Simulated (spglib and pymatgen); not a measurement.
Simulated powder pattern, Cu Kα1, λ = 1.54056 Å (kinematic, ideal powder, no thermal factors, no anomalous dispersion; the 14 strongest lines at most, above 1 %, up to 2θ = 90°):

```
2θ (°)  I/Imax (%)
------  ----------
27.17           23
30.37           10
34.57           16
35.05           59
37.19          100
38.80           44
51.11           16
51.33           17
57.87           18
59.35           19
65.97           18
70.53           13
75.36           10
87.01          8.6
```

### Question
Pick the candidate that matches the pattern.
A) Er2InNi2, Cmmm (No. 65), a = 3.8102 Å, b = 14.0610 Å, c = 3.6506 Å, α = β = γ = 90.00°
B) Dy2GaNi2, Immm (No. 71), a = 4.1661 Å, b = 5.3015 Å, c = 8.1761 Å, α = β = γ = 90.00°
C) Tb2InNi2, Cmmm (No. 65), a = 3.8605 Å, b = 14.1971 Å, c = 3.7048 Å, α = β = γ = 90.00°
D) Dy2InNi2, P4/mbm (No. 127), a = b = 7.3335 Å, c = 3.5711 Å, α = β = γ = 90.00°

### Answer
D, Dy2InNi2, P4/mbm (No. 127), a = b = 7.3335 Å, c = 3.5711 Å, α = β = γ = 90.00°

Other candidates: Er2InNi2, DFT-relaxed, Materials Project mp-1067986; Tb2InNi2, DFT-relaxed, Materials Project mp-1068164; Dy2GaNi2, DFT-relaxed, Materials Project mp-1206933.

The structure is the DFT-relaxed one (GGA, GGA+U or r2SCAN) of Materials Project entry mp-1080118. By spglib and pymatgen, symprec 0.01 Å.
